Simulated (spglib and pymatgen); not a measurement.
CoSbTe: monoclinic, a = 5.2690 Å, b = 3.8108 Å, c = 6.2307 Å, α = 90.00°, β = 91.22°, γ = 90.00°.

### Question
Compute d for (0 -1 3) and (301) and their interplanar angle.

### Answer
d(0 -1 3) = 1.823 Å, d(301) = 1.681 Å, angle between normals 75.2°; both lie in the zone [-1 9 3].

### Question
Compute d for (322) and (312) and their interplanar angle.

### Answer
d(322) = 1.186 Å, d(312) = 1.409 Å, angle between normals 16.8°; both lie in the zone [2 0 -3].

### Question
Compute d for (0 2 -1) and (2 -2 1) and their interplanar angle.

### Answer
d(0 2 -1) = 1.822 Å, d(2 -2 1) = 1.494 Å, angle between normals 145.4°; both lie in the zone [0 -1 -2].

Structure: Materials Project mp-1226005, relaxed with DFT. Worked out with spglib and pymatgen to 0.01 Å.
